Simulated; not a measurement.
# Starting-point dependence of the GW gap of KSrCeNbO6 (F-43m)

Aim: G0W0 for KSrCeNbO6 (F-43m) on several starting functionals, at one mesh, band count and screening cutoff.

Program: an electronic-structure code. Level of theory: G0W0 on several functionals, plane waves, PAW. Results are calculated unless marked as measured.

In doubt: one-shot GW on d or f shells is unsure, so the values of those runs are not to be relied on.

## (1) Set-up

It takes space group F-43m (No. 216, cubic). The conventional cell has a = 8.506 Å, b = 8.506 Å, c = 8.506 Å, α = 90.00°, β = 90.00°, γ = 90.00°. Nearest to K lie 12 O at 3.01 Å. Nearest to Sr lie 12 O at 3.01 Å. Nearest to Ce lie 6 O at 2.24 Å. Nearest to Nb lie 6 O at 2.02 Å. Nearest to O lie 1 Nb at 2.02 Å and 1 Ce at 2.24 Å and 2 K at 3.01 Å and 2 Sr at 3.01 Å. Farther neighbours and most contacts between anions are not listed.

As a file:

```cif
data_structure
_symmetry_space_group_name_H-M 'F-43m'
_symmetry_Int_Tables_number 216
_cell_length_a 8.5063
_cell_length_b 8.5063
_cell_length_c 8.5063
_cell_angle_alpha 90.000
_cell_angle_beta 90.000
_cell_angle_gamma 90.000
_cell_volume 615.48
loop_
_atom_site_label
_atom_site_type_symbol
_atom_site_symmetry_multiplicity
_atom_site_Wyckoff_symbol
_atom_site_fract_x
_atom_site_fract_y
_atom_site_fract_z
_atom_site_occupancy
K1 K 4 c 0.25000 0.25000 0.25000 1
Sr1 Sr 4 d 0.25000 0.25000 0.75000 1
Ce1 Ce 4 a 0.00000 0.00000 0.00000 1
Nb1 Nb 4 b 0.50000 0.00000 0.00000 1
O1 O 24 f 0.26281 0.00000 0.00000 1
```

The cell and positions are those that the Materials Project relaxed with its own functionals (PBE, PBE+U or r2SCAN), kept fixed. Spin-orbit coupling is left out unless a step names it.

## (2) G0W0 on LDA

G0W0 replaces the xc potential by the self-energy, built once from these orbitals. Only a window of levels is corrected, while the sums run over the empty bands that the input names. This step takes PAW set soft_1 files.

This step: G0W0 on LDA, plane waves, PAW; PAW set soft_1.

The input, input.yaml:

```yaml
crystal:
  lattice:
    - [0.0, 4.25313035, 4.25313035]
    - [4.25313035, 0.0, 4.25313035]
    - [4.25313035, 4.25313035, 0.0]
  atoms:
    - { symbol: K, position: [0.75, 0.75, 0.75] }
    - { symbol: Sr, position: [0.25, 0.25, 0.25] }
    - { symbol: Ce, position: [0.0, 0.0, 0.0] }
    - { symbol: Nb, position: [0.5, 0.5, 0.5] }
    - { symbol: O, position: [0.73719106, 0.26280894, 0.26280894] }
    - { symbol: O, position: [0.26280894, 0.73719106, 0.73719106] }
    - { symbol: O, position: [0.73719106, 0.73719106, 0.26280894] }
    - { symbol: O, position: [0.26280894, 0.26280894, 0.73719106] }
    - { symbol: O, position: [0.26280894, 0.73719106, 0.26280894] }
    - { symbol: O, position: [0.73719106, 0.26280894, 0.73719106] }
kpoints:
  mp_grid: { grid: [4, 4, 4] }
hamiltonian:
  xc: lda
  pseudopotentials: { kind: paw, paw: { folder: soft_1 }, xc_functional: pbe }
scf:
  occupations: { method: fixed }
gw:
  n_empty_bands: 843
  ecut_chi: 180.0
  qp_bands: [v3, c3]
  qp_kpoints: band_edges
  screening: { model: contour_deformation }
```

Run with:

```
> dft run input.yaml --threads 2 --pin off --max-ram 92160MiB --backend cuda --events-out ev --progress --plain --runs-dir out --devices 1 --max-vram 13GiB
```

Numbers of over 12 decimals in the logs are rounded to 6 here.

What it wrote:

```text
GPUs: using 1 of 1 available (devices: 1).
Engine: dft, x86_64-unknown-linux-gnu
Pseudopotentials: kind: paw
Pseudopotential: K, paw, valence charge 9, recommended cutoff 420 eV (normal), soft_1/K.paw
Pseudopotential: Sr, paw, valence charge 10, recommended cutoff 420 eV (normal), soft_1/Sr.paw
Pseudopotential: Ce, paw, valence charge 12, recommended cutoff 420 eV (normal), soft_1/Ce.paw
Pseudopotential: Nb, paw, valence charge 13, recommended cutoff 420 eV (normal), soft_1/Nb.paw
Pseudopotential: O, paw, valence charge 6, recommended cutoff 420 eV (normal), soft_1/O.paw
Functional definition: SPW92
  exchange = slater_x
  correlation = pw_c
device memory: the entry about to start is reckoned to put 2.5 GiB on a device that reports 39.0 GiB free (of which the cap on the GPU budget leaves the run 13.0 GiB)
GPU FFT provider: cuFFT
GPU libraries: cuBLAS 13.8.2, cuFFT 12.4.0, cuSOLVER 12.3.4
Crystal: 10 atoms, lattice volume = 153.871 Å³
Basis set: ecut = 420 eV, 2975 PW (Γ)
Bands: 50, of which v1, the nominal top of the filled ones, is band 40 counted from 1 (39 counted from 0)
Symmetry: 24 space group operations
Space group: F-43m (ITA 216), of the structure as read, at distance tolerance 5.4e-5 Å
k-points: 8 of 64 (time reversal used)
Non-local potential: K, projectors of the file, l = 0: 3, l = 1: 2, l = 2: 2
Non-local potential: Sr, projectors of the file, l = 0: 3, l = 1: 2, l = 2: 2
Non-local potential: Ce, projectors of the file, l = 0: 3, l = 1: 2, l = 2: 2, l = 3: 3
Non-local potential: Nb, projectors of the file, l = 0: 3, l = 1: 2, l = 2: 2, l = 3: 1
Non-local potential: O, projectors of the file, l = 0: 2, l = 1: 2, l = 2: 1
PAW form: soft (Blöchl's): semilocal exchange-correlation on the pseudo side does not see the compensation charge
PAW frozen core: K, regenerated for the run's functional, and the local potential with it (the file was generated under x = pbe(κ = 0.804, μ = 0.219515), c = pbe(β = 0.066725))
PAW frozen core: Sr, regenerated for the run's functional, and the local potential with it (the file was generated under x = pbe(κ = 0.804, μ = 0.219515), c = pbe(β = 0.066725))
PAW frozen core: Ce, regenerated for the run's functional, and the local potential with it (the file was generated under x = pbe(κ = 0.804, μ = 0.219515), c = pbe(β = 0.066725))
PAW frozen core: Nb, regenerated for the run's functional, and the local potential with it (the file was generated under x = pbe(κ = 0.804, μ = 0.219515), c = pbe(β = 0.066725))
PAW frozen core: O, regenerated for the run's functional, and the local potential with it (the file was generated under x = pbe(κ = 0.804, μ = 0.219515), c = pbe(β = 0.066725))
PAW one-centre angular grid: K, 110 points (default); XC on 64 Gauss nodes
PAW one-centre angular grid: Sr, 110 points (default); XC on 64 Gauss nodes
PAW one-centre angular grid: Ce, 590 points (default); XC on 64 Gauss nodes
PAW one-centre angular grid: Nb, 590 points (default); XC on 64 Gauss nodes
PAW one-centre angular grid: O, 110 points (default); XC on 64 Gauss nodes
Initial density: superposition of atomic densities (chi_scale 0.1, normalization cell, long waves kept (reshape's long-wave potential 0.01 eV rms))
Initial wavefunctions: pseudopotential atomic-orbital guess
GPU buffer pool allocated for 91125 grid points (all kernels)
GPU transforms: local potential and band sums: pruned to the plane-wave sphere, on 45×45×45
Functional: x = slater, c = lda
SCF iter   1: F=—  HF=-19132.100953 eV  |F-HF|=—  |Δ(HF+E_count)|=         —  Δρ=1.86e-1  dr2=1.04e2  ethr=3.10e-3  ⟨swp⟩=4.9  Hψ=1370  notcnv=0  defer=44
preconditioner: auto → Resta (q_TF=auto, 2.447 Å⁻¹)  ε∞=6.8  [insulator: Δε(μ)=0.000 eV  Ē_g=10.056 eV  n_scr=26 (ndim 8)  ℏωp=24.3 eV  f_vac=0.000  ε∞_Penn≈6.8]
SCF iter   2: F=—  HF=-19140.263186 eV  |F-HF|=—  |Δ(HF+E_count)|=    8.16e0  Δρ=1.45e-1  dr2=3.56e1  ethr=3.10e-3  ⟨swp⟩=4.8  Hψ=1348  notcnv=0  defer=56
SCF iter   3: F=—  HF=-19130.500946 eV  |F-HF|=—  |Δ(HF+E_count)|=    9.76e0  Δρ=8.38e-2  dr2=1.23e1  ethr=3.10e-3  ⟨swp⟩=3.1  Hψ=805  notcnv=0  defer=57
SCF iter   4: F=—  HF=-19126.139249 eV  |F-HF|=—  |Δ(HF+E_count)|=    4.36e0  Δρ=1.68e-2  dr2=6.90e-1  ethr=3.10e-3  ⟨swp⟩=3.9  Hψ=1144  notcnv=0  defer=34
SCF iter   5: F=—  HF=-19127.013356 eV  |F-HF|=—  |Δ(HF+E_count)|=   8.74e-1  Δρ=9.29e-2  dr2=1.93e1  ethr=8.62e-4  ⟨swp⟩=3.4  Hψ=778  notcnv=0  defer=46  recentre
SCF iter   6: F=—  HF=-19126.720303 eV  |F-HF|=—  |Δ(HF+E_count)|=   2.93e-1  Δρ=3.82e-2  dr2=3.12e0  ethr=8.62e-4  ⟨swp⟩=4.4  Hψ=1018  notcnv=0  defer=55
SCF iter   7: F=—  HF=-19126.295466 eV  |F-HF|=—  |Δ(HF+E_count)|=   4.25e-1  Δρ=2.67e-2  dr2=1.55e0  ethr=8.62e-4  ⟨swp⟩=3.2  Hψ=815  notcnv=0  defer=50
SCF iter   8: F=—  HF=-19126.080575 eV  |F-HF|=—  |Δ(HF+E_count)|=   2.15e-1  Δρ=1.50e-2  dr2=4.96e-1  ethr=8.62e-4  ⟨swp⟩=3.2  Hψ=695  notcnv=0  defer=41
SCF iter   9: F=—  HF=-19126.012528 eV  |F-HF|=—  |Δ(HF+E_count)|=   6.80e-2  Δρ=5.69e-3  dr2=7.13e-2  ethr=6.20e-4  ⟨swp⟩=3.0  Hψ=501  notcnv=0  defer=45
SCF iter  10: F=—  HF=-19126.004397 eV  |F-HF|=—  |Δ(HF+E_count)|=   8.13e-3  Δρ=1.96e-3  dr2=8.55e-3  ethr=8.91e-5  ⟨swp⟩=3.0  Hψ=450  notcnv=0  defer=51
[...]
E_nonlocal   = 771.724953
  E_hartree    = 1593.532519
  E_xc         = -1040.589830
  E_vxc        = -1235.967916  (∫ρ·V_xc dr)
  E_paw        = -12611.668331  (= ΣΔE_a)
  E_vpaw       = -542.626991  (= ΣTr[D̂ρ^β])
  E_aug_tail   = 0.004635  (compensation charges beyond the density's cutoff)
  E_ewald      = -5262.551516
  E_core_change = 1.993384  (= ΣΔE_core)
  E_smearing   = -0.000000  (= −TS)
  E_closure    = 0.000000  (closes the sum)
  Σ components = -19126.003407   (vs F -19126.003407, Δ=0.00e0)
--- Band table (eV; the first three rows and the last of 8) ---
  k-point 0: bands = [... 36 lower, 6.6802, 7.3252, 7.3252, 7.3252, 9.3584, 9.6541, 9.6541, 9.6541, ... 6 higher]
  k-point 1: bands = [... 36 lower, 6.3869, 7.1040, 7.1040, 7.1516, 9.3647, 9.4929, 9.4929, 9.6857, ... 6 higher]
  k-point 2: bands = [... 36 lower, 6.6291, 6.7480, 6.7480, 6.8643, 9.3681, 9.4300, 9.4300, 9.7152, ... 6 higher]
  k-point 7: bands = [... 36 lower, 6.5867, 6.7251, 7.0438, 7.0782, 9.3724, 9.5835, 9.5905, 9.6189, ... 6 higher]
--- G₀W₀: contour deformation, 7 samples at zero and on the imaginary axis and 1 off it, 64 q-points, 843 empty bands' worth ---
  eigenvalues of the whole cell's RPA ε∞ on this k-mesh (on a slab, of 1 + 4πα/V) = 5.4669, 5.4669, 5.4669; static W/v taken at q = 0 is 0.182918
  bands read: the sum over 883 bands ends inside a degenerate multiplet in 2 slots, whose members it reads at an even weight; the widest, k=0: bands 883 to 885 (counted from 1) at 1/3 each
  gw.qp_kpoints: band_edges: 8 of 8 stored k-points solved, in 1 pass; an edge of the gap read off the rows below is read off those points alone
  `?` marks the rows in doubt; gw_qp.tsv's column doubts and the gw_qp event give each row's grounds
    ik  band        ε_KS         Σx   Σc(E_QP)       V_xc       Z   E_QP_lin       E_QP  E_QP is
     0    38      7.3252   -25.3790     4.3816   -20.6251  0.6992     6.9494     6.9529  root
     0    39      7.3252   -25.3790     4.3816   -20.6251  0.6992     6.9494     6.9529  root
     0    40      7.3252   -25.3790     4.3816   -20.6251  0.6992     6.9494     6.9529  root
     0    41      9.3584   -22.4943   -13.3055   -37.7574  0.5616    11.7213    11.3160  root ?
     0    42      9.6541   -23.5660   -12.6001   -38.0696  0.5598    11.9457    11.5577  root ?
     0    43      9.6541   -23.5660   -12.6001   -38.0696  0.5598    11.9457    11.5577  root ?
     1    38      7.1040   -25.0395     4.3127   -20.3577  0.6984     6.7313     6.7349  root
     1    39      7.1040   -25.0395     4.3127   -20.3577  0.6984     6.7313     6.7349  root
     1    40      7.1516   -25.2359     4.2772   -20.6162  0.6960     6.8061     6.8091  root
     1    41      9.3647   -22.5538   -13.3375   -37.8475  0.5608    11.7288    11.3209  root ?
     1    42      9.4929   -22.2014   -11.7663   -35.8952  0.5837    11.7544    11.4205  root ?
     1    43      9.4929   -22.2014   -11.7663   -35.8952  0.5837    11.7544    11.4205  root ?
     2    38      6.7480   -24.7037     4.1586   -20.2245  0.6914     6.4245     6.4275  root
     2    39      6.7480   -24.7037     4.1586   -20.2245  0.6914     6.4245     6.4275  root
     2    40      6.8643   -25.0840     4.2007   -20.5855  0.6883     6.5640     6.5665  root
     2    41      9.3681   -22.5761   -13.3530   -37.8844  0.5604    11.7327    11.3234  root ?
     2    42      9.4300   -22.4136   -11.8219   -36.2012  0.5848    11.7363    11.3957  root ?
     2    43      9.4300   -22.4136   -11.8219   -36.2012  0.5848    11.7363    11.3957  root ?
     3    38      7.0219   -25.5701     4.1022   -21.1535  0.7019     6.7051     6.7076  root
     3    39      7.0219   -25.5701     4.1022   -21.1535  0.7019     6.7051     6.7076  root
     3    40      7.3042   -25.3205     4.3796   -20.5681  0.6991     6.9280     6.9315  root
     3    41      9.3669   -22.5725   -13.3484   -37.8764  0.5605    11.7312    11.3224  root ?
     3    42      9.5599   -22.8691   -12.1677   -36.9553  0.5726    11.8432    11.4783  root ?
     3    43      9.5599   -22.8691   -12.1677   -36.9553  0.5726    11.8432    11.4783  root ?
     4    38      6.6022   -24.8318     4.2431   -20.2344  0.6936     6.2443     6.2480  root
     4    39      6.6688   -25.1101     4.2157   -20.5197  0.7023     6.2903     6.2942  root
     4    40      7.1261   -25.1494     4.3082   -20.4806  0.6975     6.7621     6.7655  root
     4    41      9.3709   -22.6043   -13.3689   -37.9277  0.5600    11.7360    11.3254  root ?
     4    42      9.5098   -22.5449   -11.9939   -36.4716  0.5785    11.7929    11.4426  root ?
     4    43      9.5565   -23.1360   -12.3125   -37.3783  0.5698    11.8617    11.4863  root ?
     5    38      6.7407   -24.7479     4.0681   -20.3768  0.6918     6.4352     6.4377  root
     5    39      6.9314   -24.9331     4.2098   -20.4018  0.6919     6.6071     6.6099  root
     5    40      7.0821   -25.7301     4.1121   -21.2895  0.7062     6.7511     6.7537  root
     5    41      9.3698   -22.5968   -13.3614   -37.9129  0.5602    11.7345    11.3245  root ?
     5    42      9.4738   -22.5670   -11.9496   -36.4696  0.5810    11.7767    11.4268  root ?
     5    43      9.5340   -22.7518   -11.9688   -36.6379  0.5760    11.8020    11.4513  root ?
     6    38      6.8664   -26.6772     3.6708   -22.8334  0.7062     6.6927     6.6934  root
     6    39      6.9113   -26.5851     3.7533   -22.6167  0.7103     6.6951     6.6961  root
     6    40      7.2835   -25.2642     4.3782   -20.5129  0.6989     6.9069     6.9104  root
     6    41      9.3715   -22.6055   -13.3737   -37.9337  0.5600    11.7369    11.3259  root ?
     6    42      9.6180   -23.5182   -12.7050   -38.1464  0.5609    11.9388    11.5413  root ?
     6    43      9.6180   -23.5182   -12.7050   -38.1464  0.5609    11.9388    11.5413  root ?
     7    38      6.7251   -25.7956     3.8866   -21.6935  0.6957     6.5084     6.5096  root
     7    39      7.0438   -25.8809     4.0418   -21.5269  0.7072     6.7292     6.7315  root
     7    40      7.0782   -25.7122     4.1148   -21.2771  0.7041     6.7554     6.7579  root
     7    41      9.3724   -22.6170   -13.3787   -37.9498  0.5598    11.7379    11.3264  root ?
     7    42      9.5835   -23.0578   -12.2776   -37.2467  0.5694    11.8677    11.4949  root ?
     7    43      9.5905   -23.0853   -12.2346   -37.2245  0.5691    11.8670    11.4951  root ?
[key lines of the parts left out:]
SCF converged after 14 iterations
Free energy (F): -19126.003407 eV
Fermi energy:    7.325193 eV
```

The job ended after 52 s (1 × NVIDIA H100 80GB HBM3 (shared by 6 runs) with 2 threads of AMD EPYC 7R13 (Zen 3), shared host; peak memory 2.6 GiB; 85 s of CPU time).

The column dr2 measures how far the density is from self-consistency, as an energy; F and HF (Harris–Foulkes) agree once it is small.

Numbers from this step:

```
bands summed                                 : 883
RPA ε∞ on this mesh (eigenvalues)            : 5.467, 5.467, 5.467
plane waves in the screening matrix          : 869
q-points in the mesh                         : 64
G0W0 gap on the mesh                         : 4.363 eV
k of the valence top                         : 0, 0, 0
k of the conduction bottom                   : 0, 0, 0
starting gap on the mesh                     : 2.033 eV
Z at the valence top                         : 0.6992
Z at the conduction bottom                   : 0.5616
least direct G0W0 gap on the computed points : 4.363 eV
```

The gap on the mesh goes from 2.03 eV to 4.36 eV, a correction of +2.33 eV. The program marks an edge row as in doubt. Between the two edge states, bare exchange in place of the xc potential would open the gap by 20.02 eV, and correlation takes back 17.69 eV.

(Continued in part 2 of 2.)

[Paths, hosts, dates, memory and timing lines, banners, echoed tables and standing remarks are left out of the program output.]

[Logs are printed without paths, hosts, clocks, repeated set-up lines and the standing remarks that a program may print on its own settings, such as how far it seeks lower states.]

[Runs of the session that timed out or met a known fault of the program may be left out.]

[Cells called generated may have been cut or substituted from an entry of the Crystallography Open Database or the Materials Project.]

[Hosts, paths, dates, database ids (printed as entryN), source tags and the programs' standing remarks are cut or masked in the printed files.]
